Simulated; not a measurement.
Species: AlH2, charge 0, doublet. AlH2 (SMILES [AlH2], doublet).
B3LYP-D3(BJ)/def2-TZVP minimum from the program:
```
Al
H 1 1.5996
H 1 1.5996 2 117.93
```
Charge 0, spin multiplicity 2.

Total energies in cc-pV(5+d)Z, 5 correlated electrons, 5 frozen orbitals. Radicals and triplets start from unrestricted determinants; spin-orbit coupling is neglected. Correlated methods leave the cores frozen. No relativity. The spin of H2Al ([AlH2], doublet) was assumed, and the state is the lowest solution found for it.

```tsv
method	program	energy (Eh)	minus CCSDT(Q) (mEh)
HF	unnamed code	-243.04072	93.24
MP2	unnamed code	-243.11495	19.00
CCSD	unnamed code	-243.13168	2.27
CCSD(T)	unnamed code	-243.13343	0.52
CCSDT(Q)	unnamed code	-243.13395	0.00
```
